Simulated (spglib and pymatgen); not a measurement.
Space group Amm2 (No. 38); a = 3.591 Å, b = 4.477 Å, c = 5.977 Å, α = β = γ = 90.00°

| atom | site | symmetry | x | y | z |
|---|---|---|---|---|---|
| Tb | 2a | mm2 | 0.0000 | 0.0000 | 0.0039 |
| Co | 2b | mm2 | 0.5000 | 0.5000 | 0.1193 |
| C | 4e | m.. | 0.5000 | 0.1538 | 0.3109 |

### Question
Expand the sites to the full conventional cell.

### Answer
8 atoms, in fractional coordinates:

```csv
atom,x,y,z
Tb,0.0000,0.0000,0.0039
Tb,0.0000,0.5000,0.5039
Co,0.5000,0.0000,0.6193
Co,0.5000,0.5000,0.1193
C,0.5000,0.1538,0.3109
C,0.5000,0.3462,0.8109
C,0.5000,0.6538,0.8109
C,0.5000,0.8462,0.3109
```

The structure is the DFT-relaxed one (GGA, GGA+U or r2SCAN) of Materials Project entry mp-5106. Worked out with spglib and pymatgen to 0.01 Å.
